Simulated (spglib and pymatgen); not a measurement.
Here is the system:

```xyz
7
Lattice="5.2045 -1.6470 0.0000 5.2045 1.6470 0.0000 -1.5165 0.0000 5.2495" Properties=species:S:1:pos:R:3 pbc="T T T"
Tm     5.0878     0.0000     4.2888
Tm     3.8047     0.0000     0.9607
Cr     7.8652     0.0000     3.2135
Cr     1.0273     0.0000     2.0360
C      1.8167     0.0000     3.8561
C      7.0758     0.0000     1.3934
C     -0.7582     0.0000     2.6247
```

Question: What is the symmetry of this crystal? Give space group, standard cell and sites.

Answer: Monoclinic, point group 2/m, Pearson symbol mS14; the primitive cell holds 7 atoms. Sites, in one of the equivalent choices of origin:

Space group C2/m (No. 12); a = 10.4090 Å, b = 3.2940 Å, c = 5.4641 Å, α = 90.00°, β = 106.11°, γ = 90.00°

```json
[
 {"atom": "Tm", "site": "4i", "symmetry": "m", "x": "0.3922", "y": "0.0000", "z": "0.1830"},
 {"atom": "Cr", "site": "4i", "symmetry": "m", "x": "0.1552", "y": "0.0000", "z": "0.3878"},
 {"atom": "C", "site": "4i", "symmetry": "m", "x": "0.2185", "y": "0.5000", "z": "0.2654"},
 {"atom": "C", "site": "2c", "symmetry": "2/m", "x": "0.5000", "y": "0.5000", "z": "0.5000"}
]
```

The structure is the DFT-relaxed one (GGA, GGA+U or r2SCAN) of Materials Project entry mp-1025181. Worked out with spglib and pymatgen to 0.01 Å.
